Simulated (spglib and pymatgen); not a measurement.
```
CELL_PARAMETERS angstrom
      5.31540     0.00000     0.00000
     -2.65770     4.60327     0.00000
      0.00000     0.00000     9.54356
ATOMIC_POSITIONS crystal
  Na 0.66667 0.33333 0.40049
  Na 0.33333 0.66667 0.59951
  Na 0.00000 0.00000 0.80993
  Na 0.00000 0.00000 0.19007
  Ti 0.33333 0.66667 0.97199
  Ti 0.66667 0.33333 0.02801
  Ti 0.00000 0.00000 0.50000
  Ti 0.33333 0.66667 0.28230
  Ti 0.66667 0.33333 0.71770
  O  0.42745 0.01662 0.87778
  O  0.57255 0.98338 0.12222
  O  0.98338 0.41083 0.87778
  O  0.01662 0.58917 0.12222
  O  0.58917 0.57255 0.87778
  O  0.41083 0.42745 0.12222
  O  0.76321 0.09528 0.62127
  O  0.23679 0.90472 0.37873
  O  0.90472 0.66793 0.62127
  O  0.09528 0.33207 0.37873
  O  0.33207 0.23679 0.62127
  O  0.66793 0.76321 0.37873
```

Question: Compute the reciprocal basis b1, b2, b3 (a_i·b_j = 2π δ_ij).

Answer: rows in 1/Å:
```
1.1821  0.6825  0.0000
0.0000  1.3649  0.0000
0.0000  0.0000  0.6584
```

Zone volume 1.062 Å⁻³.

Question: How many irreducible k-points remain of a Γ-centred 12×12×6 mesh, with time reversal?

Answer: 152 of 864.

The structure is the DFT-relaxed one (GGA, GGA+U or r2SCAN) of Materials Project entry mp-555678. Worked out with spglib and pymatgen to 0.01 Å.
